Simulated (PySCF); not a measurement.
Gas-phase reaction: C2H4O (ethylene oxide) = CH3CHO (ethanal)

Energies from PySCF (xtb for GFN2), thermal terms from the rigid-rotor harmonic-oscillator model, ideal gas at 1 bar. Table values come from the NASA 1993 polynomials. † marks an energy on the PBE0/def2-TZVP geometry and frequencies; other levels use their own. All species are closed-shell singlets. The table's entry may be an old estimate for C2H4O (ethylene oxide) (not checked at source).

M06-2X/def2-TZVP† gives ΔH°(298 K) = -98.8 kJ.

### Question
What does GFN2-xTB give, and where does the table lie?

### Answer
GFN2-xTB: -29.8 kJ. Table: -113.5 kJ.
